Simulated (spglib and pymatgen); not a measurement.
EuSeO₄ in P2₁/c

```cif
data_Eu4O16Se4
_chemical_formula_sum 'Eu4 Se4 O16'
_space_group_name_H-M_alt 'P21/c'
_space_group_IT_number 14
_space_group_name_Hall '-P 2ybc'
_cell_length_a 6.84629
_cell_length_b 7.30896
_cell_length_c 8.59708
_cell_angle_alpha 90.000
_cell_angle_beta 126.926
_cell_angle_gamma 90.000
loop_
_space_group_symop_operation_xyz
  'x, y, z'
  '-x, -y, -z'
  '-x, y+1/2, -z+1/2'
  'x, -y+1/2, z+1/2'
loop_
_atom_site_label
_atom_site_type_symbol
_atom_site_symmetry_multiplicity
_atom_site_Wyckoff_symbol
_atom_site_fract_x
_atom_site_fract_y
_atom_site_fract_z
_atom_site_occupancy
Eu1 Eu 4 e 0.17816 0.65454 0.27911 1
Se1 Se 4 e 0.31136 0.16362 0.19550 1
O1 O 4 e 0.33664 0.10859 0.02006 1
O2 O 4 e 0.11648 0.33998 0.11369 1
O3 O 4 e 0.59757 0.21215 0.38129 1
O4 O 4 e 0.18696 0.00069 0.24603 1
```

Question: Do the factor-group analysis of the Γ-point phonons.

Answer: Point group 2/m, 24 atoms in the primitive cell, 72 modes. Γ = 18Ag + 18Bg + 18Au + 18Bu. Acoustic: Au + 2Bu. IR active: 17Au + 16Bu. Raman active: 18Ag + 18Bg. Silent: none. (Labels as in phonopy's character tables, standard setting.)

Question: Which tensor components does the point group allow?

Answer: 
```
Property                                                                                                     Value
------------------------  ----------------------------------------------------------------------------------------
Point group                                                                                                    2/m
Centre of inversion                                                                                            yes
Chiral (Sohncke) group                                                                                          no
Spontaneous polarisation                                                                                 forbidden
Dielectric tensor                                                       4 independent; non-zero ε11, ε22, ε33, ε13
Piezoelectric tensor                                                                                      all zero
Elastic tensor            13 independent; non-zero C11, C12, C13, C15, C22, C23, C25, C33, C35, C44, C46, C55, C66
```

(Cartesian frame: b along y, a along x; Voigt indices.)

Coordinates from mp-769334 of the Materials Project (computed, not measured). Analysis: spglib and pymatgen, 0.01 Å.
